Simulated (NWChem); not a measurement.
Two isomers of C2H8BNO, each optimised at PBE0/def2-SVP with NWChem. Flexible species stand in one conformer each, which need not be the lowest. One or both are not confirmed as a minimum by frequencies.

A: CNBOC
B: B(N)(O)CC

Q: Which is lower in energy, by how much, and how do their other properties compare?

A: B is lower by 25.6 kcal/mol in electronic energy.
```tsv
	A	B
highest occupied level (eV)	-7.08	-7.52
orbital gap (eV)	8.71	8.98
dipole (D)	2.72	2.78
```
